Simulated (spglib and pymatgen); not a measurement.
```
CELL_PARAMETERS angstrom
     -2.89470     2.89470     4.19860
      2.89470    -2.89470     4.19860
      2.89470     2.89470    -4.19860
ATOMIC_POSITIONS crystal
  Sr 0.75000 0.25000 0.50000
  Sr 0.25000 0.75000 0.50000
  Y  0.00000 0.00000 0.00000
  Ta 0.50000 0.50000 0.00000
  O  0.73677 0.73677 0.00000
  O  0.26323 0.26323 0.00000
  O  0.20380 0.67340 0.87720
  O  0.79620 0.32660 0.12280
  O  0.67340 0.79620 0.46960
  O  0.32660 0.20380 0.53040
```

Compute the reciprocal basis b1, b2, b3 (a_i·b_j = 2π δ_ij).

rows in 1/Å:
```
0.0000  1.0853  0.7482
1.0853  0.0000  0.7482
1.0853  1.0853  0.0000
```

Zone volume 1.763 Å⁻³.

How many irreducible k-points remain of a Γ-centred 12×12×12 mesh, with time reversal?

242 of 1728.

Coordinates from mp-1080719 of the Materials Project (computed, not measured). Analysis: spglib and pymatgen, 0.01 Å.
